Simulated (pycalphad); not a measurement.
All values are pycalphad results on the COST 507 light-alloy database (1999) (1 atm), not direct measurements. The data set is of 1999 and partly superseded. Amounts are mole fractions of atoms.

### Question
Give the equilibrium state of Zn-55.98Al-21.54Sn (wt.%) at 217 °C.

### Answer
fcc, fraction 0.856, with 84.5 Al, 0.01 Sn wt.%; liquid, fraction 0.086, with 0.40 Al, 89.4 Sn wt.%; hcp (Zn), fraction 0.058, with 0.34 Al, 0.12 Sn wt.%.

### Question
Give the equilibrium state of Zn-55.98Al-21.54Sn (wt.%) at 457 °C.

### Answer
fcc, fraction 0.807, with 82.2 Al, 0.21 Sn wt.%; liquid, fraction 0.193, with 10.8 Al, 58.2 Sn wt.%.
